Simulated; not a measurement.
Quick settings and what they miss: Ti3B4Mo (P1, 8 atoms in the cell)

Self-consistent single point.

```
CELL_PARAMETERS angstrom
      4.54054     0.00000     0.00000
      0.00000     3.05005     0.00000
     -0.04094     0.00000     6.02803
ATOMIC_POSITIONS crystal
  Ti 0.87245 0.49606 0.81776
  Ti 0.38202 0.99892 0.67481
  Ti 0.12258 0.99942 0.18010
  B  0.10711 0.49472 0.47601
  B  0.39920 0.49931 0.97447
  B  0.90396 0.99983 0.52804
  B  0.59771 0.00362 0.03118
  Mo 0.61496 0.50813 0.31761
```

Computed with PBEsol, default PAW files made with PBE (plane waves).

Base settings: basis.ecutwfc = 420 eV; kpoints.mp_grid.grid = 6 9 5; hamiltonian.xc = pbesol; hamiltonian.pseudopotentials = {kind: paw} (the program's default PAW files); scf.occupations.method = gaussian; scf.occupations.width = 0.05 eV.

Tight run (finer mesh or higher cutoff; not a proven limit): basis.ecutwfc: 420 eV → 590 eV; kpoints.mp_grid.grid: 6 9 5 → 9 13 7; scf.convergence.dr2_threshold: default (1e-07 eV) → 1e-09 eV. It gave Fermi level (on the code's own zero) 15.34 eV; pressure -3.97 GPa; largest force (vector length) 1.011 eV/Å.

Quick runs, as changes from the base:
- A: the base itself
- B: basis.ecutwfc: 420 eV → 210 eV; kpoints.mp_grid.grid: 6 9 5 → 4 4 4; scf.occupations.method: gaussian → methfessel_paxton; scf.occupations.width: 0.05 eV → 0.5 eV; kpoints.mp_grid.shift: default → 0.5 0.5 0.5
- C: basis.ecutwfc: 420 eV → 250 eV; kpoints.mp_grid.grid: 6 9 5 → 6 6 6
- D: basis.ecutwfc: 420 eV → 250 eV; kpoints.mp_grid.grid: 6 9 5 → 3 3 3; scf.occupations.method: gaussian → fermi_dirac; scf.occupations.width: 0.05 eV → 0.5 eV; kpoints.mp_grid.shift: default → 0.5 0.5 0.5; scf.convergence.dr2_threshold: default (1e-07 eV) → 0.001 eV
- E: basis.ecutwfc: 420 eV → 210 eV; kpoints.mp_grid.grid: 6 9 5 → 8 8 8; hamiltonian.xc: pbesol → lda; scf.occupations.width: 0.05 eV → 0.5 eV; scf.convergence.dr2_threshold: default (1e-07 eV) → 0.001 eV [LDA (PW92)]
- F: kpoints.mp_grid.grid: 6 9 5 → 4 4 4

Energies are extrapolated to zero smearing width, which holds to low order in the width alone.

Dashes: energy of E, another energy zero.

† marks runs with another functional, U, potentials or spin treatment: their distance from the tight run is not a convergence error alone.

The count of work is k-points × plane waves × bands × iterations; it is no time. 

Pressures in the table are the program's without its Pulay estimate, at a fixed set of plane waves; the tight run's value above holds the estimate.

The starting cell comes from a database of computed structures (which also holds hypothetical and non-ambient phases and stackings), without a prior relaxation at this level. Its atoms were displaced at random from the sites of space group no. 6. Spin polarisation is off. In the base run, with a pressure of about -4 GPa the cell is away from its equilibrium volume at this level.

| run | energy less tight (meV/atom) | pressure less tight (GPa) | largest miss in a force vector (eV/Å) | count of work / tight |
|---|---|---|---|---|
| A | 1.0 | -0.08 | 0.051 | 0.15 |
| B | 2044.7 | -134.94 | 0.668 | 0.017 |
| C | 547.6 | -47.58 | 0.193 | 0.067 |
| D | 567.2 | -44.32 | 0.302 | 0.0086 |
| E† | – | -141.43 | 0.668 | 0.10 |
| F | 1.7 | -0.11 | 0.127 | 0.040 |

Among the runs at the tight run's level, the energy misses run from 1.0 to 2044.7 meV/atom.

Keys are those of the program.
